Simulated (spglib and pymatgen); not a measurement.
Space group Pnma (No. 62); a = 10.1370 Å, b = 12.0536 Å, c = 10.3297 Å, α = 90.00°, β = 90.00°, γ = 90.00°

```json
[
 {"atom": "Cs", "site": "8d", "symmetry": "1", "x": "0.4567", "y": "0.0405", "z": "0.3020"},
 {"atom": "Cs", "site": "4c", "symmetry": ".m.", "x": "0.1551", "y": "0.2500", "z": "0.5904"},
 {"atom": "As", "site": "4c", "symmetry": ".m.", "x": "0.2300", "y": "0.2500", "z": "0.0252"},
 {"atom": "Se", "site": "4c", "symmetry": ".m.", "x": "0.2046", "y": "0.2500", "z": "0.2488"},
 {"atom": "Se", "site": "4c", "symmetry": ".m.", "x": "0.0217", "y": "0.2500", "z": "0.9278"},
 {"atom": "Se", "site": "8d", "symmetry": "1", "x": "0.1582", "y": "0.5898", "z": "0.4645"}
]
```

**Question.** Expand the sites to the full conventional cell.

**Answer.** 32 atoms, in fractional coordinates:

| atom | x | y | z |
|---|---|---|---|
| Cs | 0.0433 | 0.5405 | 0.8020 |
| Cs | 0.0433 | 0.9595 | 0.8020 |
| Cs | 0.4567 | 0.0405 | 0.3020 |
| Cs | 0.4567 | 0.4595 | 0.3020 |
| Cs | 0.5433 | 0.5405 | 0.6980 |
| Cs | 0.5433 | 0.9595 | 0.6980 |
| Cs | 0.9567 | 0.0405 | 0.1980 |
| Cs | 0.9567 | 0.4595 | 0.1980 |
| Cs | 0.1551 | 0.2500 | 0.5904 |
| Cs | 0.3449 | 0.7500 | 0.0904 |
| Cs | 0.6551 | 0.2500 | 0.9096 |
| Cs | 0.8449 | 0.7500 | 0.4096 |
| As | 0.2300 | 0.2500 | 0.0252 |
| As | 0.2700 | 0.7500 | 0.5252 |
| As | 0.7300 | 0.2500 | 0.4748 |
| As | 0.7700 | 0.7500 | 0.9748 |
| Se | 0.2046 | 0.2500 | 0.2488 |
| Se | 0.2954 | 0.7500 | 0.7488 |
| Se | 0.7046 | 0.2500 | 0.2512 |
| Se | 0.7954 | 0.7500 | 0.7512 |
| Se | 0.0217 | 0.2500 | 0.9278 |
| Se | 0.4783 | 0.7500 | 0.4278 |
| Se | 0.5217 | 0.2500 | 0.5722 |
| Se | 0.9783 | 0.7500 | 0.0722 |
| Se | 0.1582 | 0.5898 | 0.4645 |
| Se | 0.1582 | 0.9102 | 0.4645 |
| Se | 0.3418 | 0.0898 | 0.9645 |
| Se | 0.3418 | 0.4102 | 0.9645 |
| Se | 0.6582 | 0.5898 | 0.0355 |
| Se | 0.6582 | 0.9102 | 0.0355 |
| Se | 0.8418 | 0.0898 | 0.5355 |
| Se | 0.8418 | 0.4102 | 0.5355 |

The structure is the DFT-relaxed one (GGA, GGA+U or r2SCAN) of Materials Project entry mp-1201774. Analysis: spglib and pymatgen, 0.01 Å.
